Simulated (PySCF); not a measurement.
Gas-phase reaction: 2 MoO2(OH)2 + 3 O2 = 2 MoO3 + 4 HO2

Method: PySCF energies (xtb for GFN2) plus ideal-gas RRHO corrections (1 bar). † marks an energy on the PBE0/def2-TZVP geometry and frequencies; other levels use their own. Open shells (unrestricted): O2 (multiplicity 3), HO2 (multiplicity 2); the rest are closed-shell singlets. GFN2 has no spin-polarisation term. Mo: scalar-relativistic def2 core potential, no spin-orbit coupling. Strong static correlation: MoO3. Warning, point group unlike the PBE0 one: MoO2(OH)2 (GFN2-xTB).

GFN2-xTB gives ΔH°(298 K) = 819 kJ.

**Question.** What do ωB97X-V/def2-TZVP†, PBE0/def2-TZVP, M06-2X/def2-TZVP† give?

**Answer.** ωB97X-V/def2-TZVP†: 1137 kJ; PBE0/def2-TZVP: 1110 kJ; M06-2X/def2-TZVP†: 1160 kJ. For scale, ΔH°(298 K) is 819 kJ at this level, 1127 kJ at ωB97M-V/def2-TZVP†, and runs from 819 to 1197 kJ over the 18 levels computed († marks an energy on the PBE0/def2-TZVP geometry).
